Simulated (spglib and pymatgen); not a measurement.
## Lu(MnGe)2: one structure

This cell was written in a non-standard basis with a shifted origin.

```
Lu(MnGe)2
1.0
    0.53564     0.37365     6.08879
    7.49447     5.92439    13.48033
   -4.12698    -1.01359    -4.40914
Ge Lu Mn
2 1 2
Direct
  0.74431   0.37464   0.31892
  0.74431   0.59940   0.54368
  0.74431   0.98702   0.93130
  0.24431   0.23702   0.68130
  0.24431   0.73702   0.18130
```

Q: What is the symmetry of this crystal? Give space group, standard cell and sites.

A: Tetragonal, point group 4/mmm, Pearson symbol tI10; the primitive cell holds 5 atoms. Sites, in one of the equivalent choices of origin:

Space group I4/mmm (No. 139); a = b = 4.016 Å, c = 10.851 Å, α = β = γ = 90.00°

```
atom  site  symmetry       x       y       z
----  ----  --------  ------  ------  ------
Lu      2a     4/mmm  0.0000  0.0000  0.0000
Mn      4d      -4m2  0.0000  0.5000  0.2500
Ge      4e       4mm  0.0000  0.0000  0.3876
```

Coordinates from mp-13405 of the Materials Project (computed, not measured). Analysis: spglib and pymatgen, 0.01 Å.
